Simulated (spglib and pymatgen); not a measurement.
```
CELL_PARAMETERS angstrom
      4.15767     0.00000     0.00000
      0.00000     4.15767     0.00000
      0.00000     0.00000     9.60321
ATOMIC_POSITIONS crystal
  Ce 0.00000 0.50000 0.37969
  Ce 0.50000 0.00000 0.62031
  Zn 0.00000 0.00000 0.00000
  Zn 0.50000 0.50000 0.00000
  Sb 0.50000 0.00000 0.18685
  Sb 0.00000 0.50000 0.81315
  O  0.50000 0.50000 0.50000
  O  0.00000 0.00000 0.50000
```

Task: Compute the reciprocal basis b1, b2, b3 (a_i·b_j = 2π δ_ij).

Result: rows in 1/Å:
```
1.5112  0.0000  0.0000
0.0000  1.5112  0.0000
0.0000  0.0000  0.6543
```

Zone volume 1.494 Å⁻³.

Task: Reduce the Γ-centred 6×6×4 Monkhorst–Pack mesh by symmetry and time reversal: how many points are left?

Result: 30 of 144.

The structure is the DFT-relaxed one (GGA, GGA+U or r2SCAN) of Materials Project entry mp-22620. Worked out with spglib and pymatgen to 0.01 Å.
